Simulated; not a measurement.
# Unnamed-code run on CuSe₂ (P1, 6 atoms in the cell): self-consistent single point

Method: PBEsol, harder PAW files (source: dft) made with PBE (plane waves; the unnamed code).

This input was run:

Input for the unnamed code:
```yaml
crystal:
  lattice:
    - [5.026270, 0.000000, 0.000000]
    - [0.000000, 6.164270, 0.000000]
    - [0.000000, 0.000000, 3.780770]
  atoms:
    - { symbol: Cu, position_ang: [0.061190, 0.032930, 0.023721] }
    - { symbol: Cu, position_ang: [2.537472, 3.108611, 1.891697] }
    - { symbol: Se, position_ang: [0.948638, 2.384833, 0.068818] }
    - { symbol: Se, position_ang: [4.075270, 3.836543, -0.081710] }
    - { symbol: Se, position_ang: [3.380624, 0.628675, 1.849553] }
    - { symbol: Se, position_ang: [1.562476, 5.419084, 1.919077] }
basis:
  ecutwfc: 700.0
kpoints:
  mp_grid: { grid: [5, 4, 6] }
hamiltonian:
  xc: pbesol
  pseudopotentials: { kind: paw, source: dft }
scf:
  occupations: { method: cold, width: 0.2 }
output:
  forces: true
  eigenvalues: true
  stress: true
```

Output, abridged:

```
WARN dft: RAYON_NUM_THREADS=1 ignored (pool sized by the plan → 1); use --threads N
Pseudopotentials: kind: paw
Pseudopotential: Cu, paw, valence charge 19
Pseudopotential: Se, paw, valence charge 16
Crystal: 6 atoms, lattice volume = 117.141 Å³
Basis set: ecut = 700 eV, 4895 PW (Γ), exchange–correlation on 90×108×72 points (8 copies of the dense FFT grid, shifted against one another)
Bands: 62, of which v1, the nominal top of the filled ones, is band 51 counted from 1 (50 counted from 0)
Symmetry: 1 space group operations
Space group: P1 (ITA 1), of the structure as read, at distance tolerance 4.9e-5 Å
k-points: 62 of 120 (time reversal used)
PAW frozen core: Cu, regenerated for the run's functional, and the local potential with it
PAW frozen core: Se, regenerated for the run's functional, and the local potential with it
Initial density: superposition of atomic densities (chi_scale 0.1, normalization cell, long waves kept (reshape's long-wave potential 0.01 eV rms))
Initial wavefunctions: pseudopotential atomic-orbital guess
Eigensolver: davidson
Functional: x = pbesol(κ = 0.804, μ = 0.12345679012345678), c = pbesol(β = 0.046)
SCF iter   1: F=—  HF=-34876.689476 eV  |F-HF|=—  |Δ(HF+E_count)|=         —  Δρ=6.97e-2  dr2=7.07e0  ethr=3.10e-3  ⟨swp⟩=6.0  Hψ=12981  notcnv=0  defer=31
all-band conjugate gradients solve this SCF's bands
preconditioner: auto → Kerker (q_TF=auto, 2.666 Å⁻¹)
SCF iter   2: F=—  HF=-34875.517344 eV  |F-HF|=—  |Δ(HF+E_count)|=    1.17e0  S|Δr|=    0.00e0  Δρ=2.63e-2  dr2=1.59e0  ethr=3.10e-3  ⟨swp⟩=2.0  Hψ=5711  notcnv=0  defer=309
SCF iter   3: F=—  HF=-34875.078950 eV  |F-HF|=—  |Δ(HF+E_count)|=   4.38e-1  S|Δr|=    0.00e0  Δρ=1.41e-2  dr2=4.37e-1  ethr=1.56e-3  ⟨swp⟩=2.3  Hψ=5748  notcnv=0  defer=312
SCF iter   4: F=—  HF=-34874.967606 eV  |F-HF|=—  |Δ(HF+E_count)|=   1.11e-1  S|Δr|=    0.00e0  Δρ=6.07e-3  dr2=3.34e-2  ethr=4.28e-4  ⟨swp⟩=2.0  Hψ=5210  notcnv=0  defer=312
SCF iter   5: F=—  HF=-34874.965493 eV  |F-HF|=—  |Δ(HF+E_count)|=   2.11e-3  S|Δr|=    0.00e0  Δρ=2.35e-3  dr2=7.64e-3  ethr=3.28e-5  ⟨swp⟩=3.0  Hψ=7499  notcnv=0  defer=304
SCF iter   6: F=—  HF=-34874.963708 eV  |F-HF|=—  |Δ(HF+E_count)|=   1.78e-3  S|Δr|=    0.00e0  Δρ=1.66e-3  dr2=3.62e-3  ethr=7.49e-6  ⟨swp⟩=2.0  Hψ=4780  notcnv=0  defer=304
SCF iter   7: F=—  HF=-34874.963439 eV  |F-HF|=—  |Δ(HF+E_count)|=   2.69e-4  S|Δr|=    0.00e0  Δρ=8.76e-4  dr2=9.27e-4  ethr=3.55e-6  ⟨swp⟩=2.0  Hψ=4628  notcnv=0  defer=304
SCF iter   8: F=—  HF=-34874.963317 eV  |F-HF|=—  |Δ(HF+E_count)|=   1.22e-4  S|Δr|=    0.00e0  Δρ=3.34e-4  dr2=1.42e-4  ethr=9.09e-7  ⟨swp⟩=1.0  Hψ=3540  notcnv=0  defer=304
SCF iter   9: F=—  HF=-34874.963301 eV  |F-HF|=—  |Δ(HF+E_count)|=   1.61e-5  S|Δr|=    0.00e0  Δρ=5.71e-5  dr2=4.78e-6  ethr=1.39e-7  ⟨swp⟩=2.0  Hψ=4204  notcnv=0  defer=304
SCF iter  10: F=—  HF=-34874.963376 eV  |F-HF|=—  |Δ(HF+E_count)|=   7.47e-5  S|Δr|=    0.00e0  Δρ=9.06e-6  dr2=1.38e-7  ethr=4.68e-9  ⟨swp⟩=2.0  Hψ=4923  notcnv=0  defer=304
SCF iter  11: F=-34874.963376 eV  HF=-34874.963376 eV  |F-HF|=1.37e-8  |Δ(HF+E_count)|=   1.61e-9  S|Δr|=    0.00e0  Δρ=4.00e-6  dr2=2.53e-8  ethr=9.80e-11  ⟨swp⟩=10.1  Hψ=18683  notcnv=0
SCF 1 converged in 11 iterations: F = -34874.963376 eV  dr2 = 2.53e-8
SCF converged after 11 iterations
Stability not checked (fill_not_monotonic)
Free energy (F): -34874.963376 eV
Harris-Foulkes:  -34874.963376 eV  (|F-HF|=1.37e-8)
Internal energy: -34874.963023 eV  (E = F + TS)
E sigma→0 (E₀):  -34874.963258 eV
Entropy (-TS):   -0.000353 eV (-0.059 meV/atom)
Fermi energy:    11.348204 eV
--- Per-component energies (eV) ---
  E_band       = -2288.118064
  E_kinetic    = 1817.111778
  E_local      = -19923.517402  (includes V_loc(G=0)·N_el)
  E_nonlocal   = -1569.636180
  E_hartree    = 7568.770466
  E_xc         = -884.805902
  E_vxc        = -779.060544  (∫ρ·V_xc dr)
  E_paw        = -8980.691724  (= ΣΔE_a)
  E_vpaw       = 3029.429855  (= ΣTr[D̂ρ^β])
  E_aug_tail   = -0.000056  (compensation charges beyond the density's cutoff)
  E_ewald      = -12906.641340
  E_core_change = 4.447337  (= ΣΔE_core)
  E_smearing   = -0.000353  (= −TS)
  E_closure    = -0.000000  (closes the sum)
  Σ components = -34874.963376   (vs F -34874.963376, Δ=0.00e0)
--- Forces (eV/Å), atoms counted from 1 ---
  atom   1  Cu    -0.24127174    -0.07691845    -0.06706013
  atom   2  Cu    -0.05934237    -0.20351269    -0.05060598
  atom   3  Se    -0.12768772    -0.00256562    -0.20618564
  atom   4  Se     0.16791978    -0.33664369     0.25853180
  atom   5  Se     0.94690328     0.89520166     0.07316321
  atom   6  Se    -0.68652010    -0.27555673    -0.00784028
  max |Σ_I F_I| component: 4.48e-6 eV/Å
--- Stress (GPa, compression-positive) ---
       -1.542135       1.214596      -0.039084
        1.214596      -1.812436       0.327230
       -0.039084       0.327230      -2.461334
  P = ⅓ Tr σ = -1.9386 GPa (-19.386 kbar)
  The stress holds the Pulay correction. Without it, at fixed plane waves, as pw.x and ABINIT print it: P = -1.9425 GPa
--- Band table (eV; the first three rows and the last of 62) ---
  k-point 0: bands = ["-100.8706", "-100.8606", "-58.4557", "-58.4206", "-58.4202", "-58.4185", "-58.3489", "-58.3405", "-37.1867", "-37.1233", "-37.1067", "-37.0716", "-37.0097", "-36.9952", "-36.9944", "-36.9885", "-36.9805", "-36.9793", [...]
  k-point 1: bands = ["-100.8706", "-100.8605", "-58.4558", "-58.4206", "-58.4202", "-58.4186", "-58.3489", "-58.3405", "-37.1867", "-37.1233", "-37.1067", "-37.0716", "-37.0097", "-36.9951", "-36.9944", "-36.9886", "-36.9806", "-36.9792", [...]
  k-point 2: bands = ["-100.8706", "-100.8605", "-58.4559", "-58.4206", "-58.4202", "-58.4187", "-58.3489", "-58.3405", "-37.1866", "-37.1233", "-37.1068", "-37.0715", "-37.0097", "-36.9950", "-36.9944", "-36.9886", "-36.9806", "-36.9790", [...]
  k-point 61: bands = ["-100.8706", "-100.8605", "-58.4558", "-58.4206", "-58.4202", "-58.4186", "-58.3489", "-58.3405", "-37.1868", "-37.1234", "-37.1067", "-37.0717", "-37.0099", "-36.9950", "-36.9945", "-36.9886", "-36.9805", "-36.9792", [...]
```

The run converged in 11 iterations.

The starting cell comes from a database of computed structures (which also holds hypothetical and non-ambient phases and stackings), without a prior relaxation at this level. Its atoms were displaced at random from the sites of space group no. 58. Spin polarisation is off. Forces in this geometry exceed 1 eV/Å. The unnamed code's pressure includes its estimate of the finite-basis (Pulay) stress. The run gives no clean gap (levels at the Fermi energy touch, overlap or are partly filled at this smearing), which alone does not show that the compound is a metal.

Cost on one core of a shared machine: roughly 40 s.
